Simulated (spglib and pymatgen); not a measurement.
Total pair distribution g(r) of the ideal crystal, all pairs weighted alike, broadened by a Gaussian of σ = 0.08 Å:

```
r (Å) | g(r)
      1.0 |  0.00
      1.1 | # 0.12
      1.2 | ########## 0.83
      1.3 | ############## 1.21
      1.4 | #### 0.37
      1.5 |  0.04
      1.6 | ### 0.28
      1.7 | ################# 1.48
      1.8 | ########################## 2.24
      1.9 | ############# 1.07
      2.0 | ## 0.14
      2.1 |  0.00
      2.2 |  0.00
      2.3 |  0.00
      2.4 | # 0.11
      2.5 | ####### 0.56
      2.6 | ########## 0.82
      2.7 | ########## 0.89
      2.8 | ###################### 1.88
      2.9 | ############################## 2.54
      3.0 | ####################### 1.92
      3.1 | ############## 1.16
      3.2 | ##### 0.40
      3.3 | ########### 0.95
      3.4 | ################### 1.65
      3.5 | ############ 1.00
      3.6 | ########## 0.84
      3.7 | ############ 1.03
      3.8 | ############## 1.22
      3.9 | ########## 0.85
      4.0 | ################# 1.42
      4.1 | ############## 1.22
      4.2 | ###### 0.50
      4.3 | ####### 0.60
      4.4 | ############## 1.22
      4.5 | ########## 0.86
      4.6 | ######## 0.65
      4.7 | ########## 0.82
      4.8 | ########### 0.94
      4.9 | ######## 0.71
      5.0 | ######## 0.66
      5.1 | ########## 0.89
      5.2 | ############# 1.10
      5.3 | ################ 1.40
      5.4 | ################# 1.42
      5.5 | ################ 1.37
      5.6 | ############ 1.02
      5.7 | ####### 0.62
      5.8 | ######## 0.68
      5.9 | ########## 0.87
      6.0 | ############### 1.28
```

Problem. Pick the candidate that matches the pair distribution.
A) LaMnN3, Cmcm (No. 63), a = 4.0399 Å, b = 12.2093 Å, c = 5.3272 Å, α = β = γ = 90.00°
B) LaWN3, R3m, hexagonal axes (No. 160), a = b = 5.7025 Å, c = 7.0626 Å, α = β = 90.00°, γ = 120.00°
C) Mn(NO3)2, Pa-3 (No. 205), a = b = c = 7.6469 Å, α = β = γ = 90.00°
D) LaMoN3, R3c, hexagonal axes (No. 161), a = b = 5.7276 Å, c = 14.0786 Å, α = β = 90.00°, γ = 120.00°

Solution. A, LaMnN3, Cmcm (No. 63), a = 4.0399 Å, b = 12.2093 Å, c = 5.3272 Å, α = β = γ = 90.00°

Other candidates: LaWN3, DFT-relaxed, Materials Project mp-989601; Mn(NO3)2, DFT-relaxed, Materials Project mp-542070; LaMoN3, DFT-relaxed, Materials Project mp-989552.

Structure: Materials Project mp-989554, relaxed with DFT. By spglib and pymatgen, symprec 0.01 Å.
